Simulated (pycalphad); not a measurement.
Source of the numbers: pycalphad with the COST 507 light-alloy database (1999); pressure 1 atm. The database dates from 1999; later assessments differ in places, in temperatures and in the compounds included. Diffusion is slow at the low end, where real alloys seldom reach equilibrium.

### Question
How does the equilibrium phase assembly of Zn-3.21Al (at.%) change on cooling from 577 °C to 27 °C?

### Answer
| T (°C) | phases above | phases below |
|---|---|---|
| 407.9 | liquid | hcp (Zn) + liquid |
| 380.9 | hcp (Zn) + liquid | fcc + hcp (Zn) |
Changes were sought between steps of 10 K, so a narrower field can be missed.
